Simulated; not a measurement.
The slab is Si(100) surface of dimers buckled in the p(2x2) pattern, one row of 4 dimers, 5 layers, bottom layer H-capped and fixed; cell 7.7 x 15.3 Å; Cl adsorbed; about 6 Å thick over the host's atoms, 24 atoms held; the lower dihydride is canted and the layers over it are shifted sideways by a few tenths of an Å, alike in all states. Computed with PBE-D3(BJ) (plane waves to 420 eV, PAW). k mesh 2 x 1 x 1. The slab states are spin-polarised. A thicker slab, a larger cell or a denser mesh can move such energies by a tenth of an eV or more. Energies are static: no zero-point or thermal part.

Step: Cl moves from one Si to another (intradimer). Start, atoms near the reaction:

```csv
atom,x (Å),y (Å),z (Å)
Si(5),1.046,6.442,6.386
Si(7),4.694,6.308,6.420
Si(9),2.916,6.299,4.903
Si(28),1.762,8.323,7.579
Si(30),4.164,8.312,7.542
Si(32),1.040,10.198,6.374
Si(34),4.685,10.310,6.413
Si(36),2.906,10.099,4.901
Cl(56),4.940,8.291,9.487
```

An image on its path:

```
atom    x (Å)   y (Å)  z (Å)
------  -----  ------  -----
Si(5)   1.040   6.346  6.380
Si(7)   4.748   6.171  6.379
Si(9)   2.904   6.280  4.898
Si(28)  1.887   8.306  7.359
Si(30)  4.166   8.307  6.937
Si(32)  1.038  10.267  6.380
Si(34)  4.744  10.445  6.385
Si(36)  2.899  10.133  4.908
Cl(56)  2.437   8.273  9.430
```

Problem. Which atoms feel the largest forces, and does the image come before the top or after it?

Solution. 
```csv
atom,Fx,Fy,Fz (eV/Å)
Cl(56),-0.54,0.00,0.14
Si(30),0.05,0.00,-0.21
Si(28),0.06,0.00,0.20
```
The image lies after the top, +0.41 eV over the start.
